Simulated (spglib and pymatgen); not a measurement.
# Tb$_{2}$Mg in I4/mmm

Space group I4/mmm (No. 139); a = 3.684 Å, b = 3.684 Å, c = 12.973 Å, α = 90.00°, β = 90.00°, γ = 90.00°

| atom | site | symmetry | x | y | z |
|---|---|---|---|---|---|
| Tb | 4e | 4mm | 0.0000 | 0.0000 | 0.3413 |
| Mg | 2a | 4/mmm | 0.0000 | 0.0000 | 0.0000 |

Task: What layers does a cut along (101) meet, and what is the surface unit cell?

Result: Surface mesh 3.684 Å × 6.990 Å, angle 105.3°, area 24.84 Å². The stacking repeats (up to a lateral shift) every 3.544 Å. Layers (atoms within 0.1 Å grouped), per mesh:

```json
[
 {"layer": "1", "height (Å)": "0.00", "atoms": "Tb", "gap to next (Å)": "1.12"},
 {"layer": "2", "height (Å)": "1.12", "atoms": "Tb", "gap to next (Å)": "1.21"},
 {"layer": "3", "height (Å)": "2.33", "atoms": "Mg", "gap to next (Å)": "1.21"}
]
```

Structure: Materials Project mp-13498, relaxed with DFT. Analysis: spglib and pymatgen, 0.01 Å.
